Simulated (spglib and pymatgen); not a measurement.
A powder of NaCeSe2 is trigonal.

Simulated powder pattern, Cu Kα, λ = 1.54184 Å (kinematic, ideal powder, no thermal factors, no anomalous dispersion; the 18 strongest lines at most, above 1 %, up to 2θ = 90°):

```json
[
 {"2θ (°)": "12.81", "I/Imax (%)": "36"},
 {"2θ (°)": "24.28", "I/Imax (%)": "18"},
 {"2θ (°)": "29.53", "I/Imax (%)": "100"},
 {"2θ (°)": "32.31", "I/Imax (%)": "6.4"},
 {"2θ (°)": "38.85", "I/Imax (%)": "9.1"},
 {"2θ (°)": "42.01", "I/Imax (%)": "38"},
 {"2θ (°)": "42.49", "I/Imax (%)": "36"},
 {"2θ (°)": "44.10", "I/Imax (%)": "10"},
 {"2θ (°)": "52.18", "I/Imax (%)": "20"},
 {"2θ (°)": "53.00", "I/Imax (%)": "6.0"},
 {"2θ (°)": "54.57", "I/Imax (%)": "4.2"},
 {"2θ (°)": "61.29", "I/Imax (%)": "12"},
 {"2θ (°)": "69.14", "I/Imax (%)": "17"},
 {"2θ (°)": "69.83", "I/Imax (%)": "16"},
 {"2θ (°)": "76.76", "I/Imax (%)": "6.3"},
 {"2θ (°)": "77.09", "I/Imax (%)": "12"},
 {"2θ (°)": "78.09", "I/Imax (%)": "5.5"},
 {"2θ (°)": "83.06", "I/Imax (%)": "3.2"}
]
```

Index the lines and give the lattice centring and cell parameters.

Centring R, a = b = 4.301 Å, c = 20.731 Å, α = β = 90.00°, γ = 120.00°. Lines: 12.81° (0003), 24.28° (1 0 -1 1), 29.53° (1 0 -1 4), 32.31° (0 1 -1 5), 38.85° (1 0 -1 7), 42.01° (1 1 -2 0), 42.49° (0 1 -1 8), 44.10° (1 1 -2 3), 52.18° (0 2 -2 4), 53.00° (0 0 0 12), 54.57° (0 1 -1 11), 61.29° (2 0 -2 8), 69.14° (2 1 -3 4), 69.83° (1 1 -2 12), 76.76° (3 0 -3 0), 77.09° (1 2 -3 8), 78.09° (1 0 -1 16), 83.06° (1 1 -2 15). The structure behind the pattern has space group R-3m, hexagonal axes (No. 166); the lines alone need not fix it.

Coordinates from mp-999491 of the Materials Project (computed, not measured). (spglib and pymatgen; tolerance 0.01 Å.)
